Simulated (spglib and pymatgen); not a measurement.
This cell was written in a non-standard basis with a shifted origin.

```
Nd12InPt7
1.0
   15.15972    -8.67028     7.23593
   -7.06284     1.03703    -8.65302
    5.65827    -2.58602   -19.47057
In Nd Pt
2 24 14
Direct
  0.99119   0.96689   0.82164
  0.99119   0.46689   0.32164
  0.98553   0.17174   0.89223
  0.22077   0.06126   0.45685
  0.42333   0.90176   0.03781
  0.76161   0.87252   0.18643
  0.76161   0.37252   0.68643
  0.98553   0.80726   0.25671
  0.14243   0.91768   0.88657
  0.22077   0.56126   0.95685
  0.55905   0.66754   0.96995
  0.41347   0.09528   0.25105
  0.99685   0.76204   0.75105
  0.14243   0.69878   0.10547
  0.83995   0.01610   0.75671
  0.13821   0.08444   0.99813
  0.56891   0.83850   0.39223
  0.49119   0.64338   0.14515
  0.99685   0.12652   0.38657
  0.42333   0.26624   0.67333
  0.56891   0.05740   0.17333
  0.49119   0.29040   0.49813
  0.55905   0.03202   0.60547
  0.41347   0.87638   0.46995
  0.84417   0.84934   0.64515
  0.83995   0.23500   0.53781
  0.75275   0.50995   0.19086
  0.74353   0.09774   0.19547
  0.88035   0.87599   0.30170
  0.49119   0.09306   0.69547
  0.49119   0.84072   0.94781
  0.45131   0.25635   0.84158
  0.10203   0.05779   0.34158
  0.10203   0.70851   0.69086
  0.53107   0.67743   0.80170
  0.49119   0.21689   0.07164
  0.49119   0.71689   0.57164
  0.88035   0.22527   0.95242
  0.23885   0.83604   0.44781
  0.22963   0.42383   0.45242
```

Problem. What is the symmetry of this crystal? Give space group, standard cell and sites.

Solution. Tetragonal, point group 4/mmm, Pearson symbol tI80; the primitive cell holds 40 atoms. Sites, in one of the equivalent choices of origin:

Space group I4/mcm (No. 140); a = 12.082 Å, b = 12.082 Å, c = 14.538 Å, α = 90.00°, β = 90.00°, γ = 90.00°

| atom | site | symmetry | x | y | z |
|---|---|---|---|---|---|
| Nd | 32m | 1 | 0.2083 | 0.0728 | 0.1434 |
| Nd | 8h | m.2m | 0.1765 | 0.3235 | 0.0000 |
| Nd | 8g | 2.mm | 0.0000 | 0.5000 | 0.1352 |
| In | 4c | 4/m.. | 0.0000 | 0.0000 | 0.0000 |
| Pt | 8h | m.2m | 0.3738 | 0.1262 | 0.0000 |
| Pt | 16l | ..m | 0.1746 | 0.3254 | 0.1946 |
| Pt | 4a | 422 | 0.0000 | 0.0000 | 0.2500 |

The structure is the DFT-relaxed one (GGA, GGA+U or r2SCAN) of Materials Project entry mp-1211197. Analysis: spglib and pymatgen, 0.01 Å.
